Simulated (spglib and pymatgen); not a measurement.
# PbSO$_{3}$ in P2₁/m

Space group P2₁/m (No. 11); a = 4.566 Å, b = 5.407 Å, c = 6.508 Å, α = γ = 90.00°, β = 106.55°

```
atom  site  symmetry       x       y       z
----  ----  --------  ------  ------  ------
Pb      2e         m  0.3569  0.2500  0.7187
S       2e         m  0.0867  0.2500  0.1757
O       4f         1  0.1980  0.0250  0.3271
O       2e         m  0.7366  0.2500  0.1335
```

Task: Decompose the zone-centre vibrations into irreducible representations and say which are IR or Raman active.

Result: Point group 2/m, 10 atoms in the primitive cell, 30 modes. Γ = 9Ag + 6Bg + 6Au + 9Bu. Acoustic: Au + 2Bu. IR active: 5Au + 7Bu. Raman active: 9Ag + 6Bg. Silent: none. (Labels as in phonopy's character tables, standard setting.)

Structure: Materials Project mp-21190, relaxed with DFT. Analysis: spglib and pymatgen, 0.01 Å.
